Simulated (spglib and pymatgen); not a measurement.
Here is the system:

```xyz
24
Lattice="0.0000 6.2988 6.2988 6.2988 0.0000 6.2988 6.2988 6.2988 0.0000" Properties=species:S:1:pos:R:3 pbc="T T T"
Zr     7.8736     4.7241     4.7241
Zr     4.7241     4.7241     7.8736
Zr     4.7241     7.8736     4.7241
Zr     7.8736     7.8736     7.8736
Zr     6.2988     6.2988    10.2477
Zr     3.1494     3.1494     0.7994
Zr     6.2988     6.2988     2.3500
Zr     3.1494     3.1494     5.4994
Zr    10.2477     6.2988     6.2988
Zr     0.7994     3.1494     3.1494
Zr     2.3500     6.2988     6.2988
Zr     5.4994     3.1494     3.1494
Zr     6.2988    10.2477     6.2988
Zr     3.1494     0.7994     3.1494
Zr     6.2988     2.3500     6.2988
Zr     3.1494     5.4994     3.1494
Pt     5.0597     7.5380     7.5380
Pt     8.2092     8.2092    10.6874
Pt     7.5380     5.0597     7.5380
Pt    10.6874    10.6874    10.6874
Pt     5.0597     5.0597     5.0597
Pt     8.2092    10.6874     8.2092
Pt     7.5380     7.5380     5.0597
Pt    10.6874     8.2092     8.2092
```

**Question.** What is the symmetry of this crystal? Give space group, standard cell and sites.

**Answer.** Cubic, point group m-3m, Pearson symbol cF96; the primitive cell holds 24 atoms. Sites, in one of the equivalent choices of origin:

Space group Fd-3m, origin choice 1 (No. 227); a = b = c = 12.5977 Å, α = β = γ = 90.00°

| atom | site | symmetry | x | y | z |
|---|---|---|---|---|---|
| Zr | 16c | .-3m | 0.1250 | 0.1250 | 0.1250 |
| Zr | 48f | 2.mm | 0.0000 | 0.0000 | 0.3135 |
| Pt | 32e | .3m | 0.3484 | 0.3484 | 0.3484 |

Coordinates from mp-1191960 of the Materials Project (computed, not measured). Worked out with spglib and pymatgen to 0.01 Å.
